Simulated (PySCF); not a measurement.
Gas-phase reaction: 2 SO2 + H2O ⇌ H2SO4 + SO

Method: PySCF energies (xtb for GFN2) plus ideal-gas RRHO corrections (1 bar). The comparison is the NASA 1993 polynomial table, which mixes measured and estimated data. After a fit of one offset per element over all species, the range-separated, M06-2X, PBE0/def2-QZVP and CCSD(T)/def2-TZVPP enthalpies, where run, lie to one side of the table for H2SO4 (+23 kJ/mol): a fault of the table's entry, another state or a shared error of the levels is possible; this was not checked at source. † marks an energy on the PBE0/def2-TZVP geometry and frequencies; other levels use their own. MP2 and CCSD(T) freeze the core. 6-31G* has spherical d functions here. Open shells (unrestricted): SO (multiplicity 3); the rest are closed-shell singlets. GFN2 has no spin-polarisation term. No R ln 2 is added for the mirror-image form of H2SO4. MP2 isn't extrapolated to the basis-set limit; its ΔH°(298 K) is 123.1 kJ in def2-SVP and 123.0 kJ in def2-TZVPP. CCSD(T) isn't extrapolated to the basis-set limit; its ΔH°(298 K) is 107.1 kJ in def2-SVP and 99.7 kJ in def2-TZVPP. The harmonic model lacks anharmonicity and excited electronic states, which grow with temperature; levels with a mode under 35 cm⁻¹ are left out. Internal rotation in H2SO4 is treated as a harmonic vibration of one conformer, which makes the entropy rough. The table's entry may be an old estimate for H2SO4, SO (not checked at source). Warning, large T1 diagnostic: SO2 (CCSD(T)/def2-TZVPP†).

```
level                ΔH°(298 K), kJ  minus table  ΔG°(1600 K), kJ
-------------------  --------------  -----------  ---------------
table                         105.3            -            351.6
CCSD(T)/def2-TZVPP†            99.7         -5.6            351.1
GFN2-xTB                       56.3        -49.0            289.9
HF/6-31G*                     -36.9       -142.2            216.3
MP2/def2-SVP†                 123.1         17.8            374.5
MP2/def2-TZVPP†               123.0         17.7            374.4
PBE/def2-SVP                   90.5        -14.8            334.0
PBE0/def2-SVP†                 40.2        -65.1            291.6
PBE0/def2-TZVP                 56.9        -48.4            308.3
ωB97M-V/def2-TZVP†             84.8        -20.5            336.2
ωB97X-V/def2-TZVP†             63.0        -42.3            314.4
```
